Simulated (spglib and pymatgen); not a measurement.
Consider the following.

```cif
data_CN2O2Pr2
_chemical_formula_sum 'Pr2 C1 N2 O2'
_space_group_name_H-M_alt 'P 1'
_space_group_IT_number 1
_cell_length_a 3.96290
_cell_length_b 3.96290
_cell_length_c 8.40891
_cell_angle_alpha 90.000
_cell_angle_beta 90.000
_cell_angle_gamma 120.000
loop_
_space_group_symop_operation_xyz
  'x, y, z'
loop_
_atom_site_label
_atom_site_type_symbol
_atom_site_fract_x
_atom_site_fract_y
_atom_site_fract_z
_atom_site_occupancy
Pr1 Pr 0.33333 0.66667 0.81883 1
Pr2 Pr 0.66667 0.33333 0.18117 1
C1 C 0.00000 0.00000 0.50000 1
N1 N 0.00000 0.00000 0.35280 1
N2 N 0.00000 0.00000 0.64720 1
O1 O 0.33333 0.66667 0.10371 1
O2 O 0.66667 0.33333 0.89629 1
```

**Question.** Determine the space group and list the independent atoms.

**Answer.** Trigonal, point group -3m, Pearson symbol hP7; the primitive cell holds 7 atoms. Sites, in one of the equivalent choices of origin:

Space group P-3m1 (No. 164); a = 3.9629 Å, b = 3.9629 Å, c = 8.4089 Å, α = 90.00°, β = 90.00°, γ = 120.00°

```csv
atom,site,symmetry,x,y,z
Pr,2d,3m.,0.6667,0.3333,0.1812
C,1b,-3m.,0.0000,0.0000,0.5000
N,2c,3m.,0.0000,0.0000,0.3528
O,2d,3m.,0.3333,0.6667,0.1037
```

The structure is the DFT-relaxed one (GGA, GGA+U or r2SCAN) of Materials Project entry mp-9497. Worked out with spglib and pymatgen to 0.01 Å.
